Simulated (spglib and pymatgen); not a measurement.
# EuSi2Pt in Cmcm

Space group Cmcm (No. 63); a = 4.3286 Å, b = 16.9977 Å, c = 4.1783 Å, α = β = γ = 90.00°

```tsv
atom	site	symmetry	x	y	z
Eu	4c	m2m	0.0000	0.1050	0.2500
Si	4c	m2m	0.0000	0.2488	0.7500
Si	4c	m2m	0.0000	0.4622	0.2500
Pt	4c	m2m	0.0000	0.3207	0.2500
```

Problem. List all atoms of the conventional cell.

Solution. 16 atoms, in fractional coordinates:

```
atom       x       y       z
----  ------  ------  ------
Eu    0.0000  0.1050  0.2500
Eu    0.0000  0.8950  0.7500
Eu    0.5000  0.3950  0.7500
Eu    0.5000  0.6050  0.2500
Si    0.0000  0.2488  0.7500
Si    0.0000  0.7512  0.2500
Si    0.5000  0.2512  0.2500
Si    0.5000  0.7488  0.7500
Si    0.0000  0.4622  0.2500
Si    0.0000  0.5378  0.7500
Si    0.5000  0.0378  0.7500
Si    0.5000  0.9622  0.2500
Pt    0.0000  0.3207  0.2500
Pt    0.0000  0.6793  0.7500
Pt    0.5000  0.1793  0.7500
Pt    0.5000  0.8207  0.2500
```

Structure: Materials Project mp-1212688, relaxed with DFT. Analysis: spglib and pymatgen, 0.01 Å.
